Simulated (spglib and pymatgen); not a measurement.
```cif
data_As8Hf4
_chemical_formula_sum 'Hf4 As8'
_space_group_name_H-M_alt 'Pnma'
_space_group_IT_number 62
_space_group_name_Hall '-P 2ac 2n'
_cell_length_a 6.79474
_cell_length_b 3.68829
_cell_length_c 8.96023
_cell_angle_alpha 90.000
_cell_angle_beta 90.000
_cell_angle_gamma 90.000
loop_
_atom_site_label
_atom_site_type_symbol
_atom_site_symmetry_multiplicity
_atom_site_Wyckoff_symbol
_atom_site_fract_x
_atom_site_fract_y
_atom_site_fract_z
_atom_site_occupancy
Hf1 Hf 4 c 0.27350 0.25000 0.33795 1
As1 As 4 c 0.08151 0.75000 0.14770 1
As2 As 4 c 0.38173 0.25000 0.04239 1
```

Problem. How many optical modes are there at Γ, of which symmetry, and which show in IR and Raman spectra?

Solution. Point group mmm, 12 atoms in the primitive cell, 36 modes. Γ = 6Ag + 3B1g + 6B2g + 3B3g + 3Au + 6B1u + 3B2u + 6B3u. Acoustic: B1u + B2u + B3u. IR active: 5B1u + 2B2u + 5B3u. Raman active: 6Ag + 3B1g + 6B2g + 3B3g. Silent: 3Au. (Labels as in phonopy's character tables, standard setting.)

The structure is the DFT-relaxed one (GGA, GGA+U or r2SCAN) of Materials Project entry mp-29646. Worked out with spglib and pymatgen to 0.01 Å.
